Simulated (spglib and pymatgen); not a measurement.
# BaN$_{2}$ structure problem

Data:

```cif
data_Ba2N4
_chemical_formula_sum 'Ba2 N4'
_space_group_name_H-M_alt 'P 1'
_space_group_IT_number 1
_cell_length_a 4.22153
_cell_length_b 4.22153
_cell_length_c 7.31310
_cell_angle_alpha 102.795
_cell_angle_beta 102.795
_cell_angle_gamma 63.661
loop_
_space_group_symop_operation_xyz
  'x, y, z'
loop_
_atom_site_label
_atom_site_type_symbol
_atom_site_fract_x
_atom_site_fract_y
_atom_site_fract_z
_atom_site_occupancy
Ba1 Ba 0.20407 0.79593 0.75000 1
Ba2 Ba 0.79593 0.20407 0.25000 1
N1 N 0.44393 0.15001 0.54520 1
N2 N 0.55607 0.84999 0.45480 1
N3 N 0.84999 0.55607 0.95480 1
N4 N 0.15001 0.44393 0.04520 1
```

Reduce this cell to its standard setting and name the space group.

Monoclinic, point group 2/m, Pearson symbol mS12; the primitive cell holds 6 atoms. Sites, in one of the equivalent choices of origin:

Space group C2/c (No. 15); a = 7.173 Å, b = 4.453 Å, c = 7.313 Å, α = 90.00°, β = 105.11°, γ = 90.00°

| atom | site | symmetry | x | y | z |
|---|---|---|---|---|---|
| Ba | 4e | 2 | 0.0000 | 0.2041 | 0.2500 |
| N | 8f | 1 | 0.2970 | 0.1470 | 0.0452 |

Coordinates from mp-1001 of the Materials Project (computed, not measured). Analysis: spglib and pymatgen, 0.01 Å.
